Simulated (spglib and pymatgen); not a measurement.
Space group Pbam (No. 55); a = 5.961 Å, b = 11.524 Å, c = 3.549 Å, α = 90.00°, β = 90.00°, γ = 90.00°

```json
[
 {"atom": "Ce", "site": "4g", "symmetry": "..m", "x": "0.1240", "y": "0.1511", "z": "0.0000"},
 {"atom": "Cr", "site": "4g", "symmetry": "..m", "x": "0.1236", "y": "0.4186", "z": "0.0000"},
 {"atom": "B", "site": "4h", "symmetry": "..m", "x": "0.2791", "y": "0.3171", "z": "0.5000"},
 {"atom": "B", "site": "4h", "symmetry": "..m", "x": "0.3601", "y": "0.4670", "z": "0.5000"},
 {"atom": "B", "site": "4h", "symmetry": "..m", "x": "0.3880", "y": "0.0459", "z": "0.5000"},
 {"atom": "B", "site": "4h", "symmetry": "..m", "x": "0.4755", "y": "0.1899", "z": "0.5000"}
]
```

The cell is strained by +3 % along [110]; perpendicular directions and fractional coordinates are kept.

### Question
What space group results, and how do the sites split?

### Answer
Monoclinic, point group 2/m (order 4, from 8), Pearson symbol mP24. (No energy is implied.) Sites in one of the equivalent settings:

Space group P2/m (No. 10); a = 5.9988 Å, b = 3.5492 Å, c = 11.7973 Å, α = γ = 90.00°, β = 91.38°

| atom | site | symmetry | x | y | z |
|---|---|---|---|---|---|
| Ce | 2m | m | 0.3760 | 0.0000 | 0.3489 |
| Ce | 2m | m | 0.1240 | 0.0000 | 0.8489 |
| Cr | 2m | m | 0.3764 | 0.0000 | 0.0814 |
| Cr | 2m | m | 0.1236 | 0.0000 | 0.5814 |
| B | 2n | m | 0.2209 | 0.5000 | 0.1829 |
| B | 2n | m | 0.2791 | 0.5000 | 0.6829 |
| B | 2n | m | 0.1399 | 0.5000 | 0.0330 |
| B | 2n | m | 0.3601 | 0.5000 | 0.5330 |
| B | 2n | m | 0.1120 | 0.5000 | 0.4541 |
| B | 2n | m | 0.6120 | 0.5000 | 0.0459 |
| B | 2n | m | 0.0245 | 0.5000 | 0.3101 |
| B | 2n | m | 0.5245 | 0.5000 | 0.1899 |

Coordinates from mp-1191927 of the Materials Project (computed, not measured). (spglib and pymatgen; tolerance 0.01 Å.)
